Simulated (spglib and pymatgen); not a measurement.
```cif
data_Ba8Bi4In4O24
_chemical_formula_sum 'Ba8 In4 Bi4 O24'
_space_group_name_H-M_alt 'Fm-3m'
_space_group_IT_number 225
_space_group_name_Hall '-F 4 2 3'
_cell_length_a 8.60190
_cell_length_b 8.60190
_cell_length_c 8.60190
_cell_angle_alpha 90.000
_cell_angle_beta 90.000
_cell_angle_gamma 90.000
loop_
_atom_site_label
_atom_site_type_symbol
_atom_site_symmetry_multiplicity
_atom_site_Wyckoff_symbol
_atom_site_fract_x
_atom_site_fract_y
_atom_site_fract_z
_atom_site_occupancy
Ba1 Ba 8 c 0.25000 0.25000 0.25000 1
In1 In 4 a 0.00000 0.00000 0.00000 1
Bi1 Bi 4 b 0.50000 0.50000 0.50000 1
O1 O 24 e 0.00000 0.00000 0.25208 1
```

### Question
List the strongest reflections for Cu Kα radiation (λ = 1.54184 Å).

### Answer
Simulated powder pattern, Cu Kα, λ = 1.54184 Å (kinematic, ideal powder, no thermal factors, no anomalous dispersion; the 30 strongest lines at most, above 1 %, up to 2θ = 90°):

```
2θ (°)  d (Å)  I/Imax (%)          hkl
------  -----  ----------  -----------
17.86   4.966         5.5        (111)
20.65   4.301         3.5        (200)
29.37   3.041         100        (220)
34.58   2.594         3.4        (311)
42.01   2.150          29        (400)
45.99   1.973         1.6        (331)
47.26   1.923         1.6        (420)
52.09   1.756          42        (422)
55.51   1.655         1.4  (511)+(333)
60.93   1.521          18        (440)
64.04   1.454         1.4        (531)
69.06   1.360          18        (620)
76.77   1.242         6.1        (444)
84.24   1.149          22        (642)
87.01   1.120         1.0  (731)+(553)
```

The structure is the DFT-relaxed one (GGA, GGA+U or r2SCAN) of Materials Project entry mp-1228393. Analysis: spglib and pymatgen, 0.01 Å.
